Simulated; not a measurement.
Molecule: bromo(trihydroxy)silane, sum formula H3SiO3Br (charge 0, singlet). SMILES: O[Si](O)(O)Br
Coordinates optimised at B3LYP-D3(BJ)/def2-TZVP:
```
Si
O 1 1.6237
H 2 0.9607 1 118.73
O 1 1.6237 2 109.65 3 66.22
H 4 0.9607 1 118.73 2 -173.34
O 1 1.6237 2 109.65 3 -173.34
H 6 0.9607 1 118.73 2 66.22
Br 1 2.2457 2 109.29 3 -53.56
```
Charge 0, spin multiplicity 1.

Parts of the frozen-core correlation energy in def2-SVPD (hartree). Frozen orbitals: 22; correlated occupied orbitals by spin: 16 and 16; virtual: 120 and 120. Spin-orbit coupling is left out. Non-relativistic.

```csv
term,value
reference (HF),-3087.33285
MP2 opposite-spin,…
MP2 same-spin,-0.21911
CCSD correlation,…
(T),…
T1 diagnostic,0.013
largest doubles amplitude,0.026
```

**Question.** Some entries are withheld; supply them.

**Answer.** 
- MP2 opposite-spin, value: -0.59003
- CCSD correlation, value: -0.83314
- (T), value: -0.02324
